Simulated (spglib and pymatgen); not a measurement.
Space group C2 (No. 5); a = 6.3831 Å, b = 11.1868 Å, c = 7.6749 Å, α = 90.00°, β = 105.33°, γ = 90.00°

```csv
atom,site,symmetry,x,y,z
V,2a,2,0.0000,0.6787,0.0000
Ag,2a,2,0.0000,0.3286,0.0000
P,4c,1,0.0440,0.0036,0.1497
Se,4c,1,0.2047,0.8273,0.2359
Se,4c,1,0.2743,0.1574,0.2323
Se,4c,1,0.2342,0.5248,0.2270
```

Decompose the zone-centre vibrations into irreducible representations and say which are IR or Raman active.

Point group 2, 10 atoms in the primitive cell, 30 modes. Γ = 14A + 16B. Acoustic: A + 2B. IR active: 13A + 14B. Raman active: 13A + 14B. Silent: none. (Labels as in phonopy's character tables, standard setting.)

Coordinates from mp-6543 of the Materials Project (computed, not measured). By spglib and pymatgen, symprec 0.01 Å.
